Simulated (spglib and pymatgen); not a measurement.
HoGa4Ni structure problem

Space group Cmcm (No. 63); a = 4.0620 Å, b = 15.0947 Å, c = 6.5021 Å, α = β = γ = 90.00°

| atom | site | symmetry | x | y | z |
|---|---|---|---|---|---|
| Ho | 4c | m2m | 0.0000 | 0.1195 | 0.2500 |
| Ga | 8f | m.. | 0.0000 | 0.3142 | 0.0517 |
| Ga | 4c | m2m | 0.0000 | 0.0707 | 0.7500 |
| Ga | 4b | 2/m.. | 0.0000 | 0.5000 | 0.0000 |
| Ni | 4c | m2m | 0.0000 | 0.2243 | 0.7500 |

Which lines does a powder of this crystal give with Mo Kα radiation (λ = 0.71073 Å)?

Simulated powder pattern, Mo Kα, λ = 0.71073 Å (kinematic, ideal powder, no thermal factors, no anomalous dispersion; the 30 strongest lines at most, above 1 %, up to 2θ = 45°):

| 2θ (°) | d (Å) | I/Imax (%) | hkl |
|---|---|---|---|
| 10.40 | 3.922 | 6.2 | (110) |
| 12.15 | 3.359 | 7.0 | (111) |
| 14.36 | 2.843 | 13 | (131) |
| 16.32 | 2.503 | 100 | (112) |
| 16.59 | 2.463 | 18 | (042) |
| 16.87 | 2.423 | 52 | (150) |
| 17.42 | 2.346 | 33 | (061) |
| 18.01 | 2.270 | 37 | (151) |
| 18.04 | 2.266 | 18 | (132) |
| 19.64 | 2.083 | 9.4 | (023) |
| 20.15 | 2.031 | 39 | (200) |
| 20.58 | 1.990 | 24 | (062) |
| 22.93 | 1.787 | 9.8 | (133) |
| 25.26 | 1.626 | 13 | (004) |
| 25.42 | 1.615 | 6.2 | (153) |
| 26.22 | 1.567 | 10 | (242) |
| 26.76 | 1.536 | 20 | (261) |
| 28.29 | 1.454 | 6.7 | (223) |
| 28.76 | 1.431 | 11 | (173) |
| 28.96 | 1.421 | 17 | (262) |
| 29.42 | 1.399 | 6.2 | (192) |
| 30.53 | 1.350 | 9.8 | (154) |
| 31.73 | 1.300 | 7.7 | (1 11 0) |
| 32.37 | 1.275 | 7.0 | (1 11 1) |
| 32.52 | 1.269 | 11 | (204) |
| 32.74 | 1.261 | 6.9 | (193) |
| 33.15 | 1.246 | 13 | (312) |
| 33.43 | 1.235 | 7.1 | (350) |
| 36.14 | 1.146 | 6.3 | (155) |
| 41.45 | 1.004 | 6.8 | (265) |

The structure is the DFT-relaxed one (GGA, GGA+U or r2SCAN) of Materials Project entry mp-30645. Analysis: spglib and pymatgen, 0.01 Å.
